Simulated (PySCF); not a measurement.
Gas-phase reaction: 3 Sn(CH3)4 + 3 C = 3 SnH2 + 5 C3H6 (propylene)

Computed with PySCF (xtb for GFN2) and rigid-rotor harmonic-oscillator thermochemistry at 1 bar. † marks an energy on the PBE0/def2-TZVP geometry and frequencies; other levels use their own. CCSD(T) freezes the core. Open shells (unrestricted): C (multiplicity 3, electronic degeneracy 9); the rest are closed-shell singlets. GFN2 has no spin-polarisation term. Spin-orbit splitting is ignored; it lowers the true energy and changes the entropy of C. B3LYP is the form with VWN-RPA correlation. Sn: scalar-relativistic def2 core potential, no spin-orbit coupling. SnH2: computed as isolated molecules; such fragments, hydroxides, amides, oligomers or adducts are transient or little studied in the gas. CCSD(T) isn't extrapolated to the basis-set limit. The harmonic model lacks anharmonicity and excited electronic states, which grow with temperature; levels with a mode under 35 cm⁻¹ are left out. Internal rotation in Sn(CH3)4, C3H6 (propylene) is treated as a harmonic vibration of one conformer, which makes the entropy rough.

ΔH° and ΔS° at 298 K: B3LYP/def2-TZVP† -1430 kJ, 303 J/K; CCSD(T)/def2-SVP† -1350 kJ, 303 J/K; GFN2-xTB -2857 kJ, 281 J/K; HF/def2-TZVP† -937 kJ, 303 J/K.

Q: With the heat capacities included, give log10 K (1 bar) at 500, 600, 1000, 1600, 2500 K from B3LYP/def2-TZVP†, CCSD(T)/def2-SVP†, GFN2-xTB, HF/def2-TZVP†.

A: 
```csv
T (K),B3LYP/def2-TZVP†,CCSD(T)/def2-SVP†,GFN2-xTB,HF/def2-TZVP†
500,164.6,156.2,312.5,113.1
600,139.2,132.2,262.4,96.3
1000,87.8,83.6,161.4,62.0
1600,58.2,55.5,104.0,42.1
2500,39.8,38.1,69.0,29.5
```
